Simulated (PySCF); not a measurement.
Gas-phase reaction: 2 GaNH₂ ⇌ GaH₃ + 2 N + GaH

Method: PySCF energies plus ideal-gas RRHO corrections (1 bar). † marks an energy on the PBE0/def2-TZVP geometry and frequencies; other levels use their own. MP2 freezes the core. Open shells (unrestricted): N (multiplicity 4); the rest are closed-shell singlets. Ga: all electrons, no relativistic terms. GaNH₂, GaH₃, GaH: computed as isolated molecules; such fragments, hydroxides, amides, oligomers or adducts are transient or little studied in the gas. MP2 isn't extrapolated to the basis-set limit; its ΔH°(298 K) is 1009.8 kJ in def2-SVP and 1103.2 kJ in def2-TZVPP. The harmonic model lacks anharmonicity and excited electronic states, which grow with temperature; levels with a mode under 35 cm⁻¹ are left out.

ΔH° and ΔS° at 298 K: HF/def2-TZVP† 553 kJ, 222 J/K; MP2/def2-SVP† 1010 kJ, 222 J/K; MP2/def2-TZVPP† 1103 kJ, 222 J/K; PBE/def2-SVP 1187 kJ, 221 J/K.

**Question.** With the heat capacities included, give log10 K (1 bar) at 800, 1000, 1400, 2000, 2500 K from HF/def2-TZVP†, MP2/def2-SVP†, MP2/def2-TZVPP†, PBE/def2-SVP.

**Answer.** 
```json
[
 {"T (K)": "800", "HF/def2-TZVP†": "-24.2", "MP2/def2-SVP†": "-54.1", "MP2/def2-TZVPP†": "-60.2", "PBE/def2-SVP": "-65.7"},
 {"T (K)": "1000", "HF/def2-TZVP†": "-16.9", "MP2/def2-SVP†": "-40.8", "MP2/def2-TZVPP†": "-45.7", "PBE/def2-SVP": "-50.1"},
 {"T (K)": "1400", "HF/def2-TZVP†": "-8.5", "MP2/def2-SVP†": "-25.6", "MP2/def2-TZVPP†": "-29.0", "PBE/def2-SVP": "-32.2"},
 {"T (K)": "2000", "HF/def2-TZVP†": "-2.1", "MP2/def2-SVP†": "-14.1", "MP2/def2-TZVPP†": "-16.5", "PBE/def2-SVP": "-18.8"},
 {"T (K)": "2500", "HF/def2-TZVP†": "0.9", "MP2/def2-SVP†": "-8.7", "MP2/def2-TZVPP†": "-10.6", "PBE/def2-SVP": "-12.5"}
]
```
